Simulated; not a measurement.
Zr(OH)3(NH2) (H5NO3Zr), SMILES [OH][Zr]([OH])([OH])[NH2], multiplicity 1.

Geometry optimised at B3LYP-D3(BJ)/def2-SVP. The spin state was assumed, not searched. The structure was generated by enumeration; whether it is a known compound was not checked. The def2 effective core potentials stand for the cores of Zr; spin–orbit coupling is left out. One conformer was computed; it need not be the lowest.

Two levels are set side by side: PBE/def2-SVPD and CAM-B3LYP/def2-SVPD. Energy differences of separate SCF runs at the same geometry; the states with an electron removed or added have multiplicity 2 and 2. Differences are taken from unrounded values.

| quantity | CAM-B3LYP |
|---|---|
| vertical ionisation energy (eV) | 9.27 |
| vertical singlet–triplet gap (eV) | 5.63 |

Problem. What does PBE give, and how far is it from CAM-B3LYP? (An estimate is asked for; the answer gives what the named calculation found.)

Solution. 
```tsv
quantity	PBE	PBE minus CAM-B3LYP
vertical ionisation energy (eV)	8.86	-0.41
vertical singlet–triplet gap (eV)	5.22	-0.41
```
